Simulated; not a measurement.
This concerns the formation energy of the neutral V_Ni + V_O in NiO (distorted rock salt, R-3m). Reaction: 31 NiO (distorted rock salt) → cell A.

Cell A: a supercell of 64 sites of NiO (distorted rock salt, R-3m) with one empty O site amid 6 Ni; one empty Ni site amid 6 O; the closest two of these centres are 2.1 Å apart; partly filled levels (a metallic host or states in the gap) with PBE; spin state with PBE: moments up on 16 and down on 15 atoms, net moment 0.0 μB a cell, k-point mesh 3×3×3.
```
CELL_PARAMETERS angstrom
      8.38645    -0.01834    -0.01834
     -0.01834     8.38645    -0.01834
     -0.01834    -0.01834     8.38645
ATOMIC_POSITIONS crystal
  Ni 0.00095 0.00140 0.99988
  O  0.24990 0.99946 0.99957
  Ni 0.00491 0.25043 0.25491
  O  0.24946 0.25241 0.23069
  Ni 0.25041 0.00400 0.25667
  O  0.00032 0.00023 0.25032
  Ni 0.24979 0.25183 0.99967
  O  0.99995 0.25119 0.99978
  Ni 0.00667 0.00400 0.50041
  O  0.24951 0.97927 0.49951
  Ni 0.00609 0.25072 0.74377
  O  0.25037 0.25431 0.76857
  Ni 0.25010 0.00571 0.74359
  O  0.00091 0.00050 0.74923
  O  0.98069 0.25241 0.49946
  Ni 0.00112 0.49976 0.99892
  O  0.25013 0.50192 0.00596
  Ni 0.00054 0.75079 0.25054
  O  0.24992 0.74592 0.25343
  Ni 0.24892 0.49776 0.25711
  O  0.00284 0.50033 0.25284
  Ni 0.24982 0.74894 0.99994
  O  0.00041 0.74961 0.99975
  Ni 0.00711 0.49776 0.49892
  Ni 0.00122 0.75072 0.74958
  O  0.25086 0.74429 0.74686
  Ni 0.25275 0.49915 0.73679
  O  0.00701 0.50030 0.74574
  Ni 0.25152 0.73712 0.50152
  O  0.00343 0.74592 0.49992
  Ni 0.49912 0.00159 0.00046
  O  0.74981 0.00070 0.99981
  Ni 0.49377 0.25072 0.25609
  O  0.74978 0.25119 0.24995
  Ni 0.74988 0.00140 0.25095
  O  0.49923 0.00050 0.25091
  Ni 0.74977 0.25058 0.99977
  O  0.49954 0.25196 0.99978
  Ni 0.49359 0.00571 0.50010
  O  0.74957 0.99946 0.49990
  Ni 0.49499 0.25010 0.74499
  O  0.74978 0.25196 0.74954
  Ni 0.75046 0.00159 0.74912
  O  0.49937 0.00085 0.74937
  Ni 0.74967 0.25183 0.49979
  O  0.51857 0.25431 0.50037
  Ni 0.49723 0.49987 0.00063
  O  0.74891 0.50051 0.99891
  Ni 0.49958 0.75072 0.25122
  O  0.74975 0.74961 0.25041
  Ni 0.74892 0.49976 0.25112
  O  0.49574 0.50030 0.25701
  Ni 0.75016 0.75057 0.00016
  O  0.49949 0.74965 0.00051
  Ni 0.48679 0.49915 0.50275
  O  0.75596 0.50192 0.50013
  Ni 0.50054 0.75196 0.75054
  O  0.75051 0.74965 0.74949
  Ni 0.75063 0.49987 0.74723
  O  0.49441 0.50065 0.74441
  Ni 0.74994 0.74894 0.49982
  O  0.49686 0.74429 0.50086
```

Reference: NiO (distorted rock salt, R-3m), 64 atoms in the cell, the relaxed perfect crystal repeated, atoms not moved again; spin state with PBE: moments up on 16 and down on 16 atoms, net moment 0.0 μB a cell, k-point mesh 3×3×3 on the run's own vectors.

Plane-wave PAW calculations with the program, its PAW set soft_1, cutoff 420 eV, 500 eV for r2SCAN. The structures are at rest with PBE, within the held lattices; other levels are single points on them. Neutral cells; Fermi-Dirac smearing of at most 0.05 eV in the solids, energies taken to zero width. The lattices are those relaxed with PBE, so at other levels the solids can be strained, which adds to the spread. Larger cells are relaxed from a start prepared with the learned potential CHGNet, on a coarser mesh till forces fall under 0.03 eV/Å, which some starts already meet. A dispersion term (D3(BJ), or D4 for r2SCAN) was computed beside these levels and is taken off wherever the name lacks it. Space groups of crystals are read within 0.01 Å. No zero-point or thermal terms. No structure search was made; lower ones may exist. The d electrons get no Hubbard U. Spin states are those reached from the starting moments, not proven ground states. Values are for these cell sizes. Mesh and cell size may move defect energies by 0.1 eV or more.

Question: Estimate the value that r2SCAN returns for this input.

Answer: 3.29 eV, for 31 NiO (distorted rock salt) → cell A.

Question: How does the value move with the functional?

Answer: 
```
Level  value (eV)  less r2SCAN
-----  ----------  -----------
PBE          1.27        -2.02
```

The levels shown span 2.02 eV, from PBE (1.27) to r2SCAN (3.29).
